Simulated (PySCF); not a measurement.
These are B3LYP-D3(BJ)/def2-TZVP (PySCF) values and carry that method's errors. Gas-phase values, no solvent. One relaxed conformer stands for a flexible species; it need not be the lowest. B3LYP has the VWN-RPA correlation part, as in Gaussian. 

Reference species (SMILES): `O=C=CO` (neutral, multiplicity 1).

```yaml
HOMO–LUMO gap: 4.72 eV
```

Changed species: `O=C1CO1`.

Q: What does the change do to the HOMO–LUMO gap?

A: the HOMO–LUMO gap rises by 2.96 eV, to 7.68 eV.
